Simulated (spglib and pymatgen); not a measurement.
CaMg₂Ni₉: one structure

CaMg2Ni9: trigonal, a = 4.8521 Å, b = 4.8521 Å, c = 23.5541 Å, α = 90.00°, β = 90.00°, γ = 120.00°.

**Question.** Give the spacings of the planes (230) and (2 3 -1) and the angle between them.

**Answer.** d(230) = 0.964 Å, d(2 3 -1) = 0.963 Å, angle between normals 2.3°; both lie in the zone [-3 2 0].

**Question.** Give the spacings of the planes (-1 -2 3) and (-2 3 -1) and the angle between them.

**Answer.** d(-1 -2 3) = 1.557 Å, d(-2 3 -1) = 1.585 Å, angle between normals 120.2°; both lie in the zone [-1 -1 -1].

**Question.** Give the spacings of the planes (3 2 -1) and (3 -1 -2) and the angle between them.

**Answer.** d(3 2 -1) = 0.963 Å, d(3 -1 -2) = 1.574 Å, angle between normals 42.7°; both lie in the zone [-5 3 -9].

Coordinates from mp-12695 of the Materials Project (computed, not measured). (spglib and pymatgen; tolerance 0.01 Å.)
